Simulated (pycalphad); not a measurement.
CALPHAD calculation (pycalphad, COST 507 light-alloy database (1999)), 1 atm. The data set is of 1999 and partly superseded. Phase fractions are per mole of atoms.

Problem. Give the equilibrium state of Zr-2.587Sn (wt.%) at 560 K.

Solution. hcp, fraction 0.900, with 0.01 Sn wt.%; SNZR4, fraction 0.100, with 24.5 Sn wt.%.

Problem. Give the equilibrium state of Zr-2.587Sn (wt.%) at 1200 K.

Solution. bcc, fraction 0.933, with 2.4 Sn wt.%; hcp, fraction 0.067, with 4.9 Sn wt.%.

Database names, with the compositions (at.%) that they take in these runs: SNZR4: Zr 80 Sn 20.
